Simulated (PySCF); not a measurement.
Gas-phase reaction: 4 GaH3 + 2 CH2NH + 2 C3H5 (allyl) → 4 GaH(CH3)2 + N2

Energies from PySCF, thermal terms from the rigid-rotor harmonic-oscillator model, ideal gas at 1 bar. † marks an energy on the PBE0/def2-TZVP geometry and frequencies; other levels use their own. CCSD(T) freezes the core. Open shells (unrestricted): C3H5 (allyl) (multiplicity 2); the rest are closed-shell singlets. Ga: all electrons, no relativistic terms. GaH3, CH2NH, GaH(CH3)2: computed as isolated molecules; such fragments, hydroxides, amides, oligomers or adducts are transient or little studied in the gas. CCSD(T) isn't extrapolated to the basis-set limit. Warning, spin contamination: C3H5 (allyl) (CCSD(T)/def2-SVP†, HF/def2-TZVP†).

| level | ΔH°(298 K), kJ |
|---|---|
| CCSD(T)/def2-SVP† | -882 |
| HF/def2-TZVP† | -694 |
| PBE/def2-TZVP† | -888 |
| PBE0/def2-SVP† | [?] |
| PBE0/def2-TZVP | -911 |
| LDA/def2-TZVP† | [?] |
| ωB97M-V/def2-TZVP† | [?] |

Q: Complete the blanks.

A: 
- PBE0/def2-SVP†, ΔH°(298 K), kJ: -899
- LDA/def2-TZVP†, ΔH°(298 K), kJ: -990
- ωB97M-V/def2-TZVP†, ΔH°(298 K), kJ: -928
